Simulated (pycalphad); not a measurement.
All values are pycalphad results on the COST 507 light-alloy database (1999) (1 atm), not direct measurements. The data set is of 1999 and partly superseded. Amounts are mole fractions of atoms. Kinetics are ignored, which matters at the lower temperatures.

Question: Give the equilibrium state of Zr-5.32Sn (at.%) at 1040 K.

Answer: 
```
T = 1040.00 K, P = 101325 Pa, N = 1 mol of atoms
G = -70425 J/mol, H = 10342 J/mol, S = 77.66 J/(mol K)  (SER reference)
chemical potentials (J/mol): Zr -56631, Sn -315914
phase             fraction      x(Zr)      x(Sn)
HCP_A3              0.8268     0.9776     0.0224
SNZR4               0.1732     0.8000     0.2000
```

Question: Give the equilibrium state of Zr-5.32Sn (at.%) at 1240 K.

Answer: 
```
T = 1240.00 K, P = 101325 Pa, N = 1 mol of atoms
G = -86762 J/mol, H = 19586 J/mol, S = 85.76 J/(mol K)  (SER reference)
chemical potentials (J/mol): Zr -72944, Sn -332677
phase             fraction      x(Zr)      x(Sn)
HCP_A3              0.9547     0.9456     0.0544
BCC_A2              0.0453     0.9718     0.0282
```

Database names, with the compositions (at.%) that they take in these runs: SNZR4: Zr 80 Sn 20. BCC_A2 is bcc; HCP_A3 is hcp.
